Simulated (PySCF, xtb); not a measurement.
SiF₃Cl, SMILES F[Si](F)(F)Cl.

GFN2-xTB in xtb 6.7.1 at its own geometry gives an orbital gap of 8.56 eV and a dipole moment of 1.62 D.

The structure is a stationary point at B3LYP-D3(BJ)/def2-SVP.

Problem. What does r2SCAN/def2-TZVP run with PySCF give? (The exact figures need the calculation; the answer reports its results.)

Solution. gap 8.83 eV (levels -9.37 and -0.54 eV), dipole 0.71 D.
